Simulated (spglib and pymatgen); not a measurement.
**Cr3(PO4)2 in P2₁/c**

```cif
data_Cr6O16P4
_chemical_formula_sum 'Cr6 P4 O16'
_space_group_name_H-M_alt 'P21/c'
_space_group_IT_number 14
_space_group_name_Hall '-P 2ybc'
_cell_length_a 4.72629
_cell_length_b 10.62230
_cell_length_c 7.91223
_cell_angle_alpha 90.000
_cell_angle_beta 125.102
_cell_angle_gamma 90.000
loop_
_atom_site_label
_atom_site_type_symbol
_atom_site_symmetry_multiplicity
_atom_site_Wyckoff_symbol
_atom_site_fract_x
_atom_site_fract_y
_atom_site_fract_z
_atom_site_occupancy
Cr1 Cr 4 e 0.18103 0.63513 0.07511 1
Cr2 Cr 2 a 0.00000 0.00000 0.00000 1
P1 P 4 e 0.37034 0.32140 0.42227 1
O1 O 4 e 0.28789 0.83320 0.06199 1
O2 O 4 e 0.42905 0.11110 0.11692 1
O3 O 4 e 0.07581 0.39600 0.23301 1
O4 O 4 e 0.28498 0.18063 0.42190 1
```

Do the factor-group analysis of the Γ-point phonons.

Point group 2/m, 26 atoms in the primitive cell, 78 modes. Γ = 18Ag + 18Bg + 21Au + 21Bu. Acoustic: Au + 2Bu. IR active: 20Au + 19Bu. Raman active: 18Ag + 18Bg. Silent: none. (Labels as in phonopy's character tables, standard setting.)

Coordinates from mp-1236914 of the Materials Project (computed, not measured). By spglib and pymatgen, symprec 0.01 Å.
